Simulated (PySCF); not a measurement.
Gas-phase reaction: W2O6 + 4 FO ⇌ 2 WO2F2 + 2 O3

Method: PySCF energies (xtb for GFN2) plus ideal-gas RRHO corrections (1 bar). † marks an energy on the PBE0/def2-TZVP geometry and frequencies; other levels use their own. CCSD(T) freezes the core. Open shells (unrestricted): FO (multiplicity 2); the rest are closed-shell singlets. GFN2 has no spin-polarisation term. Spin-orbit splitting is ignored; it lowers the true energy and changes the entropy of FO. W: scalar-relativistic def2 core potential, no spin-orbit coupling. W2O6, WO2F2: computed as isolated molecules; such fragments, hydroxides, amides, oligomers or adducts are transient or little studied in the gas. CCSD(T) isn't extrapolated to the basis-set limit. Strong static correlation: O3. Warning, large T1 diagnostic: O3, W2O6, WO2F2 (CCSD(T)/def2-SVP†). Warning, point group unlike the PBE0 one: WO2F2 (GFN2-xTB).

| level | ΔH°(298 K), kJ |
|---|---|
| CCSD(T)/def2-SVP† | [?] |
| GFN2-xTB | -1459 |
| PBE/def2-SVP | [?] |
| PBE/def2-TZVP† | -1005 |
| PBE0/def2-TZVP | -895 |
| LDA/def2-TZVP† | -1131 |
| ωB97M-V/def2-TZVP† | [?] |

**Question.** Some entries are withheld; supply them.

**Answer.** 
- CCSD(T)/def2-SVP†, ΔH°(298 K), kJ: -928
- PBE/def2-SVP, ΔH°(298 K), kJ: -1050
- ωB97M-V/def2-TZVP†, ΔH°(298 K), kJ: -884
